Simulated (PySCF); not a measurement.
Gas-phase reaction: WO3 + 2 ClF → WO2Cl2 + O + F2

Energies from PySCF (xtb for GFN2), thermal terms from the rigid-rotor harmonic-oscillator model, ideal gas at 1 bar. † marks an energy on the PBE0/def2-TZVP geometry and frequencies; other levels use their own. MP2 freezes the core. Open shells (unrestricted): O (multiplicity 3); the rest are closed-shell singlets. GFN2 has no spin-polarisation term. Spin-orbit splitting is ignored; it lowers the true energy and changes the entropy of O. B3LYP is the form with VWN-RPA correlation. W: scalar-relativistic def2 core potential, no spin-orbit coupling. MP2 isn't extrapolated to the basis-set limit.

```csv
level,"ΔH°(298 K), kJ"
B3LYP/def2-TZVP†,49
GFN2-xTB,(withheld)
MP2/def2-TZVPP†,46
PBE/def2-SVP,61
PBE/def2-TZVP†,91
PBE0/def2-QZVP†,(withheld)
PBE0/def2-TZVP,(withheld)
ωB97X-V/def2-TZVP†,(withheld)
```

Fill in the missing entries.


- GFN2-xTB, ΔH°(298 K), kJ: 346
- PBE0/def2-QZVP†, ΔH°(298 K), kJ: 35
- PBE0/def2-TZVP, ΔH°(298 K), kJ: 24
- ωB97X-V/def2-TZVP†, ΔH°(298 K), kJ: 23
